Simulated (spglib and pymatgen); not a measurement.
Simulated powder pattern, Co Kα, λ = 1.79026 Å (kinematic, ideal powder, no thermal factors, no anomalous dispersion; the 14 strongest lines at most, above 1 %, up to 2θ = 90°):

```tsv
2θ (°)	I/Imax (%)
18.49	6.7
27.73	16
32.32	7.3
37.49	24
41.67	24
43.09	100
53.69	4.0
54.88	5.8
57.28	15
67.64	19
77.04	20
79.99	3.0
82.68	22
83.65	16
```

Problem. Which structure gives this pattern?
A. Mg2Sc, Cmcm (No. 63), a = 3.2697 Å, b = 16.4742 Å, c = 5.1616 Å, α = β = γ = 90.00°
B. Mg2Sc, C2/m (No. 12), a = 11.8338 Å, b = 3.1938 Å, c = 7.6601 Å, α = γ = 90.00°, β = 104.69°
C. HfO2, Pca2₁ (No. 29), a = 5.2195 Å, b = 5.0048 Å, c = 5.0327 Å, α = β = γ = 90.00°
D. Hf3Sc, P6₃/mmc (No. 194), a = b = 6.4329 Å, c = 5.0338 Å, α = β = 90.00°, γ = 120.00°

Solution. D, Hf3Sc, P6₃/mmc (No. 194), a = b = 6.4329 Å, c = 5.0338 Å, α = β = 90.00°, γ = 120.00°

Other candidates: Mg2Sc, DFT-relaxed, Materials Project mp-1185774; HfO2, DFT-relaxed, Materials Project mp-685097; Mg2Sc, DFT-relaxed, Materials Project mp-1185777.

Structure: Materials Project mp-1184681, relaxed with DFT. (spglib and pymatgen; tolerance 0.01 Å.)
